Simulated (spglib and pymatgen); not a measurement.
```
ScFe2BO5
1.0
    9.65472     0.00000     0.00000
    0.00000    12.71565     0.00000
    0.00000     0.00000     3.17798
Sc Fe B O
4 8 4 20
Direct
  0.74380   0.38510   0.00000
  0.25620   0.61490   0.00000
  0.24380   0.11490   0.00000
  0.75620   0.88510   0.00000
  0.50540   0.21970   0.50000
  0.49460   0.78030   0.50000
  0.00540   0.28030   0.50000
  0.99460   0.71970   0.50000
  0.50000   0.50000   0.50000
  0.00000   0.00000   0.50000
  0.00000   0.50000   0.00000
  0.50000   0.00000   0.00000
  0.77600   0.13830   0.00000
  0.22400   0.86170   0.00000
  0.27600   0.36170   0.00000
  0.72400   0.63830   0.00000
  0.84640   0.04320   0.00000
  0.15360   0.95680   0.00000
  0.34640   0.45680   0.00000
  0.65360   0.54320   0.00000
  0.61090   0.35980   0.50000
  0.38910   0.64020   0.50000
  0.11090   0.14020   0.50000
  0.88910   0.85980   0.50000
  0.63100   0.14110   0.00000
  0.36900   0.85890   0.00000
  0.13100   0.35890   0.00000
  0.86900   0.64110   0.00000
  0.88720   0.42160   0.50000
  0.11280   0.57840   0.50000
  0.38720   0.07840   0.50000
  0.61280   0.92160   0.50000
  0.84970   0.23320   0.00000
  0.15030   0.76680   0.00000
  0.34970   0.26680   0.00000
  0.65030   0.73320   0.00000
```

Problem. Determine the space group and list the independent atoms.

Solution. Orthorhombic, point group mmm, Pearson symbol oP36; the primitive cell holds 36 atoms. Sites, in one of the equivalent choices of origin:

Space group Pbam (No. 55); a = 9.655 Å, b = 12.716 Å, c = 3.178 Å, α = 90.00°, β = 90.00°, γ = 90.00°

| atom | site | symmetry | x | y | z |
|---|---|---|---|---|---|
| Sc | 4g | ..m | 0.2438 | 0.1149 | 0.0000 |
| Fe | 4h | ..m | 0.0054 | 0.2803 | 0.5000 |
| Fe | 2b | ..2/m | 0.5000 | 0.5000 | 0.5000 |
| Fe | 2c | ..2/m | 0.0000 | 0.5000 | 0.0000 |
| B | 4g | ..m | 0.2760 | 0.3617 | 0.0000 |
| O | 4g | ..m | 0.3464 | 0.4568 | 0.0000 |
| O | 4h | ..m | 0.1109 | 0.1402 | 0.5000 |
| O | 4g | ..m | 0.1310 | 0.3589 | 0.0000 |
| O | 4h | ..m | 0.3872 | 0.0784 | 0.5000 |
| O | 4g | ..m | 0.3497 | 0.2668 | 0.0000 |

Structure: Materials Project mp-1094074, relaxed with DFT. Analysis: spglib and pymatgen, 0.01 Å.
